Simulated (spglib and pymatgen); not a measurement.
An unreduced description of a crystal follows.

```
Ba3Re2O9
1.0
    0.00000    -3.31878     6.95817
    2.87415    -1.65939    13.91635
    0.00000     6.63757     6.95817
Ba O Re
3 9 2
Direct
  0.51625   0.62253   0.21022
  0.67034   0.62253   0.78726
  0.09329   0.62253   0.99874
  0.58569   0.09710   0.24494
  0.09329   0.12253   0.99874
  0.59329   0.62253   0.49874
  0.00940   0.14796   0.71951
  0.17718   0.09710   0.27797
  0.06026   0.62253   0.71951
  0.12632   0.62253   0.27797
  0.60089   0.14796   0.75254
  0.59329   0.12253   0.49874
  0.87701   0.62253   0.39060
  0.30957   0.62253   0.60688
```

Find the space group, the conventional cell and the occupied Wyckoff positions.

Trigonal, point group -3m, Pearson symbol hR14; the primitive cell holds 14 atoms. Sites, in one of the equivalent choices of origin:

Space group R-3m, hexagonal axes (No. 166); a = b = 5.7483 Å, c = 20.8745 Å, α = β = 90.00°, γ = 120.00°

```json
[
 {"atom": "Ba", "site": "3a", "symmetry": "-3m", "x": "0.0000", "y": "0.0000", "z": "0.0000"},
 {"atom": "Ba", "site": "6c", "symmetry": "3m", "x": "0.0000", "y": "0.0000", "z": "0.2115"},
 {"atom": "Re", "site": "6c", "symmetry": "3m", "x": "0.0000", "y": "0.0000", "z": "0.3919"},
 {"atom": "O", "site": "9e", "symmetry": ".2/m", "x": "0.0000", "y": "0.5000", "z": "0.0000"},
 {"atom": "O", "site": "18h", "symmetry": ".m", "x": "0.1751", "y": "0.3503", "z": "0.1041"}
]
```

Structure: Materials Project mp-38972, relaxed with DFT. Analysis: spglib and pymatgen, 0.01 Å.
